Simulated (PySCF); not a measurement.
Gas-phase reaction: Ga(CH3)3.NH3 + HCN → GaH(CH3)2 + C2H6 + N2

Energies from PySCF, thermal terms from the rigid-rotor harmonic-oscillator model, ideal gas at 1 bar. † marks an energy on the PBE0/def2-TZVP geometry and frequencies; other levels use their own. MP2 and CCSD(T) freeze the core. 6-31G* has spherical d functions here. All species are closed-shell singlets. B3LYP is the form with VWN-RPA correlation. Ga: all electrons, no relativistic terms. Adducts (Ga(CH3)3.NH3) have no counterpoise correction, and HF, PBE, BLYP, B3LYP and PBE0 lack dispersion. Methyl groups turn as free rotors in GaH(CH3)2. GaH(CH3)2: computed as isolated molecules; such fragments, hydroxides, amides, oligomers or adducts are transient or little studied in the gas. MP2 isn't extrapolated to the basis-set limit; its ΔH°(298 K) is -65.2 kJ in def2-SVP and -37.8 kJ in def2-TZVPP. CCSD(T) isn't extrapolated to the basis-set limit. The harmonic model lacks anharmonicity and excited electronic states, which grow with temperature; levels with a mode under 35 cm⁻¹ are left out. Internal rotation in C2H6 is treated as a harmonic vibration of one conformer, which makes the entropy rough. Soft modes under 120 cm⁻¹ make the harmonic entropy rough for Ga(CH3)3.NH3.

```tsv
level	ΔE electronic, kJ	ΔH°(298 K), kJ	ΔS°(298 K), J/K	ΔG°(1400 K), kJ
B3LYP/6-31G*	-80	-94	110	-215
B3LYP/def2-TZVP†	-62	-75	113	-201
BLYP/def2-TZVP†	-65	-79	113	-204
CCSD(T)/def2-SVP†	-59	-73	113	-198
HF/def2-TZVP†	-101	-114	113	-240
M06-2X/def2-TZVP†	-32	-45	113	-171
MP2/def2-TZVPP†	-24	-38	113	-163
PBE/def2-TZVP†	-50	-64	113	-189
r2SCAN/def2-TZVP†	-38	-52	113	-177
LDA/def2-TZVP†	-5	-19	113	-144
ωB97M-V/def2-TZVP†	-42	-56	113	-181
```
ΔH° is lowest at HF/def2-TZVP† and highest at LDA/def2-TZVP†. No reference value is set beside these.
